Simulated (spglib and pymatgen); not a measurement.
Simulated powder pattern, Co Kα, λ = 1.79026 Å (kinematic, ideal powder, no thermal factors, no anomalous dispersion; the 14 strongest lines at most, above 1 %, up to 2θ = 90°):

```csv
2θ (°),I/Imax (%)
18.14,100
20.97,44
29.83,46
35.13,53
42.69,55
46.74,21
48.03,21
52.95,20
56.44,23
61.96,34
65.14,22
78.17,12
81.06,13
88.69,13
```

### Question
Which structure gives this pattern?
A) K2WCl6, Fm-3m (No. 225), a = b = c = 9.8369 Å, α = β = γ = 90.00°
B) Tl2WCl6, Fm-3m (No. 225), a = b = c = 9.8710 Å, α = β = γ = 90.00°
C) Cs2WCl6, Fm-3m (No. 225), a = b = c = 10.3786 Å, α = β = γ = 90.00°
D) W2NCl8, P-1 (No. 2), a = 6.4917 Å, b = 6.5476 Å, c = 6.9879 Å, α = 90.21°, β = 97.64°, γ = 96.65°

### Answer
A, K2WCl6, Fm-3m (No. 225), a = b = c = 9.8369 Å, α = β = γ = 90.00°

Other candidates: Tl2WCl6, DFT-relaxed, Materials Project mp-29556; Cs2WCl6, DFT-relaxed, Materials Project mp-30234; W2NCl8, DFT-relaxed, Materials Project mp-570568.

Coordinates from mp-568914 of the Materials Project (computed, not measured). By spglib and pymatgen, symprec 0.01 Å.
